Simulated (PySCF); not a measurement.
WOCl2, SMILES [Cl][W](=[O])[Cl] (connectivity only; charge and spin as stated), neutral, multiplicity 3. Geometry: PBE-D3(BJ)/def2-SVP. The spin state was assumed, not searched. The def2 effective core potentials stand for the cores of W; spin–orbit coupling is left out.

The numbers are results of PBE-D3(BJ)/def2-SVP (PySCF), not measurements.

Harmonic wavenumbers (cm⁻¹): 97, 105, 173, 382, 397, 1009. Rotational constants (GHz): 4.067, 1.763, 1.230; symmetry number 2.

### Question
Work out the zero-point energy and the ideal-gas rigid-rotor harmonic-oscillator thermochemistry at 298.15 K and 1 atm.

### Answer
ZPE = ½ Σ hcν = ½ × 2164 cm⁻¹ = 3.09 kcal/mol. H − E(el) = 7.18 kcal/mol. Entropy in cal/(mol K): translation 42.69, rotation 26.61, vibration 11.36, spin 2.18, total 82.84. G − E(el) = -17.51 kcal/mol. Cp = 17.07 cal/(mol K). Modes under 150 cm⁻¹ make the vibrational entropy uncertain.
